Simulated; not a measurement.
One thermal frame of composition Na14Mg11Cl36, cell Na14Mg11Cl36, held well above this temperature first, held near 2 GPa [in the run: some atoms moved, others hardly; mean temperature 923 K (target 900 K); density 2.03 g/cm³, volume -14 % from the start cell's], 900 K, computed (plane waves, PAW) at several levels on the same positions and k-sampling (Γ only); no spin polarisation or spin-orbit coupling.

The frame comes from MD with PBE. The base level is PBE (cutoff 420 eV), whose static pressure on this k-sampling is 1.9 GPa. On the run's last frame a denser k-mesh moved the forces by 0.004 eV/Å rms, the static pressure by -0.02 GPa and the free energy by -2 meV/atom, which is about how far such values are converged. That check is the base level's. Differences between levels on one k-sampling err less than the absolute values. Cutoffs of the other levels: 500 eV for r2SCAN, the files' default (420 eV for most) otherwise. Volume per atom 25.02 Å³.

| level | static pressure less the base's (GPa) | rms force change from the base (eV/Å) | gap at the supercell's Γ (eV) | cost |
|---|---|---|---|---|
| PBE | 0 | 0 | 3.39 | (base) |
| r2SCAN | -0.9 | 0.04 | 4.05 | very roughly 90 core-seconds |

The program is a code for electronic structure.
